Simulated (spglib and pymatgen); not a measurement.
```
Tm2MgCu2
1.0
    7.51757     0.00000     0.00000
    0.00000     7.51757     0.00000
    0.00000     0.00000     3.61652
Tm Mg Cu
4 2 4
Direct
  0.16948   0.66948   0.50000
  0.83052   0.33052   0.50000
  0.33052   0.16948   0.50000
  0.66948   0.83052   0.50000
  0.00000   0.00000   0.00000
  0.50000   0.50000   0.00000
  0.62202   0.12202   0.00000
  0.37798   0.87798   0.00000
  0.87798   0.62202   0.00000
  0.12202   0.37798   0.00000
```

Question: Give the reciprocal lattice vectors (with 2π) and the volume of the Brillouin zone.

Answer: rows in 1/Å:
```
0.8358  0.0000  0.0000
0.0000  0.8358  0.0000
0.0000  0.0000  1.7374
```

Zone volume 1.214 Å⁻³.

Question: How many irreducible k-points remain of a Γ-centred 6×6×12 mesh, with time reversal?

Answer: 70 of 432.

Coordinates from mp-1205970 of the Materials Project (computed, not measured). Analysis: spglib and pymatgen, 0.01 Å.
